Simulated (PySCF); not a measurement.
Gas-phase reaction: 2 Ge3H8 + 3 Cl2 + H2 = 6 GeH3Cl

Energies from PySCF, thermal terms from the rigid-rotor harmonic-oscillator model, ideal gas at 1 bar. † marks an energy on the PBE0/def2-TZVP geometry and frequencies; other levels use their own. MP2 freezes the core. 6-31G* has spherical d functions here. All species are closed-shell singlets. B3LYP is the form with VWN-RPA correlation. Ge: all electrons, no relativistic terms. MP2 isn't extrapolated to the basis-set limit; its ΔH°(298 K) is -908.8 kJ in def2-SVP and -855.7 kJ in def2-TZVPP. The harmonic model lacks anharmonicity and excited electronic states, which grow with temperature; levels with a mode under 35 cm⁻¹ are left out. Internal rotation in Ge3H8 is treated as a harmonic vibration of one conformer, which makes the entropy rough.

ΔH° and ΔS° at 298 K: B3LYP/6-31G* -826 kJ, 7 J/K; BLYP/def2-TZVP† -756 kJ, 11 J/K; M06-2X/def2-TZVP† -875 kJ, 11 J/K; MP2/def2-SVP† -909 kJ, 11 J/K.

With the heat capacities included, give log10 K (1 bar) at 500, 800, 1600, 2000, 2500 K from B3LYP/6-31G*, BLYP/def2-TZVP†, M06-2X/def2-TZVP†, MP2/def2-SVP†.


| T (K) | B3LYP/6-31G* | BLYP/def2-TZVP† | M06-2X/def2-TZVP† | MP2/def2-SVP† |
|---|---|---|---|---|
| 500 | 86.4 | 79.3 | 91.7 | 95.2 |
| 800 | 53.5 | 49.1 | 56.9 | 59.1 |
| 1600 | 25.6 | 23.6 | 27.4 | 28.5 |
| 2000 | 20.0 | 18.4 | 21.5 | 22.3 |
| 2500 | 15.4 | 14.2 | 16.6 | 17.3 |
